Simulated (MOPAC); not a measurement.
Job for MOPAC: PM3 on CHF3 (SMILES FC(F)F), a point of a bond scan (R = 1.340 Å).

```
PM3 1SCF PRECISE CHARGE=0 THREADS=1
CHF3

F      1.11385345 1    -0.58534346 1    -0.10253967 1
C      0.00642121 1     0.02741019 1     0.33826931 1
F     -1.05857462 1    -0.68586080 1    -0.05315646 1
F     -0.06256475 1     1.24010295 1    -0.22812539 1
H      0.02704591 1     0.11545069 1     1.42477780 1
```

It printed:

```
*******************************************************************************
 **                                                                           **
 **                              MOPAC v23.2.5                                **
 **                                                                           **
 *******************************************************************************
 ** MOPAC's Digital Object Identifier: https://doi.org/10.5281/zenodo.6511958 **
 **                                                                           **
 ** Please cite the open-source release paper for use of this MOPAC version:  **
 ** J. E. Moussa and J. J. P. Stewart (2026)                                  **
 ** MOPAC: An open-source semiempirical molecular orbital program             **
 ** J. Open Source Softw., 11(119), 8025, https://doi.org/10.21105/joss.08025 **
 *******************************************************************************

                              PM3 CALCULATION RESULTS

 *******************************************************************************
 *  PM3        - The PM3 Hamiltonian to be used
 *
 *
 *
 *                 CHARGE ON SYSTEM = 0
 *
 *
 *
 *  PRECISE    - TIGHTER CRITERIA TO BE USED
 *  1SCF       - DO 1 SCF AND THEN STOP
 *  THREADS=1  - MULTI-THREADING NOT USED
 *  T=         - A TIME OF 172800.0 SECONDS REQUESTED
 *  DUMP=N     - RESTART FILE WRITTEN EVERY 7200.0 SECONDS REQUESTED
 *******************************************************************************
PM3 1SCF PRECISE CHARGE=0 THREADS=1
 CHF3

   ATOM   CHEMICAL          X               Y               Z
  NUMBER   SYMBOL      (ANGSTROMS)     (ANGSTROMS)     (ANGSTROMS)

     1       F          1.11385345  *  -0.58534346  *  -0.10253967  *
     2       C          0.00642121  *   0.02741019  *   0.33826931  *
     3       F         -1.05857462  *  -0.68586080  *  -0.05315646  *
     4       F         -0.06256475  *   1.24010295  *  -0.22812539  *
     5       H          0.02704591  *   0.11545069  *   1.42477780  *



          CARTESIAN COORDINATES

    NO.       ATOM           X           Y           Z

     1         F          1.1139     -0.5853     -0.1025
     2         C          0.0064      0.0274      0.3383
     3         F         -1.0586     -0.6859     -0.0532
     4         F         -0.0626      1.2401     -0.2281
     5         H          0.0270      0.1155      1.4248

  H: (PM3): J. J. P. STEWART, J. COMP. CHEM. 10, 209 (1989).
  C: (PM3): J. J. P. STEWART, J. COMP. CHEM. 10, 209 (1989).
  F: (PM3): J. J. P. STEWART, J. COMP. CHEM. 10, 209 (1989).

           Empirical Formula: C H F3  =     5 atoms



      MOLECULAR POINT GROUP   :   C3v


      RHF CALCULATION, NO. OF DOUBLY OCCUPIED LEVELS = 13


 -------------------------------------------------------------------------------
 PM3 1SCF PRECISE CHARGE=0 THREADS=1
 CHF3



     1SCF WAS SPECIFIED, SO BFGS WAS NOT USED
     SCF FIELD WAS ACHIEVED


                              PM3 CALCULATION
                                                       MOPAC v23.2.5 Linux




          FINAL HEAT OF FORMATION =       -160.86113 KCAL/MOL =    -673.04297 KJ/MOL


          COSMO AREA              =         79.27 SQUARE ANGSTROMS
          COSMO VOLUME            =         60.75 CUBIC ANGSTROMS

          IONIZATION POTENTIAL    =         14.113370 EV
          HOMO LUMO ENERGIES (EV) =        -14.113  1.124
          NO. OF FILLED LEVELS    =         13
          MOLECULAR WEIGHT        =         70.0141         POINT GROUP:  C3v

          MOLECULAR DIMENSIONS (Angstroms)

            Atom       Atom       Distance
            F     3    F     1     2.17531
            F     4    H     5     2.00124
            F     4    F     1     1.46671


          SCF CALCULATIONS        =          1





   ATOM   CHEMICAL          X               Y               Z
  NUMBER   SYMBOL      (ANGSTROMS)     (ANGSTROMS)     (ANGSTROMS)

     1       F          1.11385345  *  -0.58534346  *  -0.10253967  *
     2       C          0.00642121  *   0.02741019  *   0.33826931  *
     3       F         -1.05857462  *  -0.68586080  *  -0.05315646  *
     4       F         -0.06256475  *   1.24010295  *  -0.22812539  *
     5       H          0.02704591  *   0.11545069  *   1.42477780  *

                             CARTESIAN COORDINATES

   1    F        1.113853450    -0.585343460    -0.102539670
   2    C        0.006421210     0.027410190     0.338269310
   3    F       -1.058574620    -0.685860800    -0.053156460
   4    F       -0.062564750     1.240102950    -0.228125390
   5    H        0.027045910     0.115450690     1.424777800


           Empirical Formula: C H F3  =     5 atoms



      MOLECULAR POINT GROUP   :   C3v


                  EIGENVALUES
 -33.97649 -24.82538 -24.82538 -21.46376 -19.61562 -19.16949 -19.16949 -17.24593
 -17.24593 -16.62087 -16.30034 -16.30034 -14.11337   1.12357   2.70188   2.70188
   2.79534


              NET ATOMIC CHARGES AND DIPOLE CONTRIBUTIONS

  ATOM NO.   TYPE          CHARGE      No. of ELECS.   s-Pop       p-Pop
    1          F          -0.133496        7.1335     1.76747     5.36602
    2          C           0.326453        3.6735     1.14168     2.53187
    3          F          -0.133496        7.1335     1.76747     5.36602
    4          F          -0.133496        7.1335     1.76747     5.36602
    5          H           0.074035        0.9260     0.92597
 DIPOLE           X         Y         Z       TOTAL
 POINT-CHG.     0.024     0.104     1.283     1.288
 HYBRID         0.005     0.023     0.280     0.281
 SUM            0.030     0.127     1.563     1.568


          ATOMIC ORBITAL ELECTRON POPULATIONS

     Atom    s        px        py        pz
    1  F   1.76747   1.58743   1.85345   1.92514
    2  C   1.14168   0.78737   0.78842   0.95608
    3  F   1.76747   1.61657   1.81198   1.93748
    4  F   1.76747   1.96847   1.51063   1.88692
    5  H   0.92597

 **********************
 *                    *
 * JOB ENDED NORMALLY *
 *                    *
 **********************




 == MOPAC DONE ==
```

The run finished.

Cost: roughly 0.020 core-seconds.
